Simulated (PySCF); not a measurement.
Gas-phase reaction: 4 GeH₂Cl₂ + 2 GeCl₂ → 3 GeCl₄ + Ge₃H₈

Computed with PySCF and rigid-rotor harmonic-oscillator thermochemistry at 1 bar. † marks an energy on the PBE0/def2-TZVP geometry and frequencies; other levels use their own. MP2 and CCSD(T) freeze the core. 6-31G* has spherical d functions here. All species are closed-shell singlets. B3LYP is the form with VWN-RPA correlation. Ge: all electrons, no relativistic terms. MP2 isn't extrapolated to the basis-set limit; its ΔH°(298 K) is -188.0 kJ in def2-SVP and -180.3 kJ in def2-TZVPP. CCSD(T) isn't extrapolated to the basis-set limit. The harmonic model lacks anharmonicity and excited electronic states, which grow with temperature; levels with a mode under 35 cm⁻¹ are left out. Internal rotation in Ge₃H₈ is treated as a harmonic vibration of one conformer, which makes the entropy rough.

```
level               ΔE electronic, kJ  ΔH°(298 K), kJ  ΔS°(298 K), J/K  ΔG°(1000 K), kJ
------------------  -----------------  --------------  ---------------  ---------------
B3LYP/6-31G*                      -26             -21             -359              319
B3LYP/def2-TZVP†                  -34             -29             -361              313
CCSD(T)/def2-SVP†                -156            -151             -361              191
HF/def2-TZVP†                     -59             -54             -361              288
M06-2X/def2-TZVP†                -112            -107             -361              235
MP2/def2-TZVPP†                  -185            -180             -361              162
PBE/def2-SVP                     -101             -95             -354              240
PBE/def2-TZVP†                    -81             -76             -361              266
r2SCAN/def2-TZVP†                -135            -130             -361              212
LDA/def2-TZVP†                   -172            -167             -361              175
ωB97M-V/def2-TZVP†               -111            -106             -361              236
```
ΔH° is lowest at MP2/def2-TZVPP† and highest at B3LYP/6-31G*. No reference value is set beside these.
